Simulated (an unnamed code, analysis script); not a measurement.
## Integrating the holding field of MnPt

For MnPt, rebuild E(M) from the holding fields alone, and find where a free run should settle.

Method: PBE, PAW set soft_2, in the unnamed code.

### 1. Starting point

The structure is tetragonal, space group P4/mmm (No. 123). Conventional cell: a = 2.830 Å, b = 2.830 Å, c = 3.660 Å, α = 90.00°, β = 90.00°, γ = 90.00°. Mn has 8 Pt at 2.71 Å and 4 Mn at 2.83 Å nearest. Nearest to Pt lie 8 Mn at 2.71 Å and 4 Pt at 2.83 Å. Farther neighbours are not listed.

### 2. One of the runs

input.yaml

```yaml
crystal:
  lattice:
    - [2.83, 0.0, 0.0]
    - [0.0, 2.83, 0.0]
    - [0.0, 0.0, 3.66]
  atoms:
    - { symbol: Mn, position: [0.0, 0.0, 0.0], spin: 0.556 }
    - { symbol: Pt, position: [0.5, 0.5, 0.5] }
magnetization:
  spin_polarized: true
  initial_magnetization: 0.556
  spin_locking: { lock_magnetization: hard }
kpoints:
  mp_grid: { grid: [14, 14, 11] }
hamiltonian:
  xc: pbe
scf:
  occupations: { method: fermi_dirac, width: 0.05 }
  max_iter: 120
  convergence: { dr2_threshold: 1.0e-08 }
basis:
  ecutwfc: 420.0
```

Started as:

```sh
dft run input.yaml --threads 1 --pin off --max-ram 2560MiB --backend cpu --events-out ev --progress --plain --runs-dir out
```

Numbers of over 12 decimals in the logs are rounded to 6 here.

Output:

```text
Engine: dft, aarch64-unknown-linux-gnu
Pseudopotentials: kind: paw
Pseudopotential: Mn, paw, valence charge 15, recommended cutoff 420 eV (normal), Mn.paw
Pseudopotential: Pt, paw, valence charge 18, recommended cutoff 420 eV (normal), Pt.paw
Functional definition: PBE
  parameter kappa = 0.804
  parameter beta = 0.066725
  exchange = pbe_x(kappa = kappa, mu = beta*pi^2/3)
[...]
E_nonlocal   = 439.509070
  E_hartree    = 1302.474351
  E_xc         = -374.641304
  E_vxc        = -447.238351  (∫ρ·V_xc dr)
  E_paw        = -10752.716196  (= ΣΔE_a)
  E_vpaw       = -585.843348  (= ΣTr[D̂ρ^β])
  E_aug_tail   = 0.000180  (compensation charges beyond the density's cutoff)
  E_ewald      = -4646.545741
  E_smearing   = -0.030291  (= −TS)
  E_closure    = -0.000000  (closes the sum)
  Σ components = -16421.645791   (vs F -16421.645791, Δ=0.00e0)
[key lines of the parts left out:]
SCF converged after 16 iterations
Magnetization: 0.5560 μB (16.7780 up, 16.2220 down)
Free energy (F): -16421.645791 eV
Fermi energy:    19.314651 (↑ 19.111027, ↓ 19.518276) eV
```

Elapsed: 26 s, on 1 thread of Arm Neoverse V1, shared host; peak memory 0.46 GiB.

### 3. The table

The runs differ in the fixed total moment M alone. Energies count from a run without spin. The field is B = (E_F↑ − E_F↓)/2μB.

| M (μB a cell) | E (meV a cell) | B (T) |
| --- | --- | --- |
| 0.556 | -98.05 | -3518 |
| 1.111 | -221.18 | -3948 |
| 1.667 | -348.76 | -3994 |
| 2.222 | -475.20 | -3885 |
| 2.778 | ? | -4851 |
| 3.333 | -771.66 | -4716 |
| 3.889 | -896.36 | -2553 |
| 4.444 | -892.15 | 3618 |
| 5 | -581.45 | 16431 |

Wanted: E at M = 2.778 μB.

### 4. The relation

Moving δN electrons from the down to the up channel costs (E_F↑ − E_F↓) δN and raises M by 2 μB δN, so dE/dM = (E_F↑ − E_F↓)/2μB = B, and one tesla is 0.05788 meV per μB. Between neighbours the trapezoid rule gives ΔE ≈ ½ (B₁ + B₂) ΔM × 0.05788:

| from M | to M | ΔE by the rule (meV) | ΔE of the runs (meV) |
| --- | --- | --- | --- |
| 0.556 | 1.111 | -119.92 | -123.12 |
| 1.111 | 1.667 | -127.80 | -127.59 |
| 1.667 | 2.222 | -126.56 | -126.43 |
| 2.222 | 2.778 | -140.58 | ? |
| 2.778 | 3.333 | -153.66 | ? |
| 3.333 | 3.889 | -116.96 | -124.70 |
| 3.889 | 4.444 | 17.10 | 4.21 |
| 4.444 | 5 | 322.62 | 310.70 |

So E(2.778) ≈ -475.20 + ½ × (-3885 + -4851) × 0.556 × 0.05788 = -615.8 meV.

### 5. Where the field vanishes

B changes sign from negative to positive between 3.889 and 4.444 μB, a minimum of E. Linear interpolation puts B = 0 at M = 3.889 + 2553 × 0.555 / 6171 = 4.12 μB.

### 6. Outcome

```
predicted energy                           : -616 meV
computed energy                            : -614 meV
moment at B = 0, by hand and by a free run : 4.12 and 4.17 μB
```

What this shows: The rule predicts -615.8 meV, and the run gave -614.1 meV; the trapezoid rule takes B as linear between the points. A free run settled at 4.17 μB, against 4.12 μB by hand. From M = 0, with E = 0 and B = 0, the rule would give -57 meV at the first row against -98.1, so these runs don't join the state without spin smoothly. Only parallel starts were used; spin–orbit coupling and spin fluctuations are left out. Energies are free energies at a smearing of 0.05 eV, and with partly filled levels differences shift, at times strongly, as the smearing goes to zero.

[Logs and program files are shortened in this print: banners, set-up blocks, solver, clock and traceback lines can be left out without a mark of their own.]

[Logs are printed without paths, hosts, clocks, repeated set-up lines and the standing remarks that a program may print on its own settings, such as how far it seeks lower states.]

[Hosts, paths, dates, database ids (printed as entryN), source tags and the programs' standing remarks are cut or masked in the printed files.]
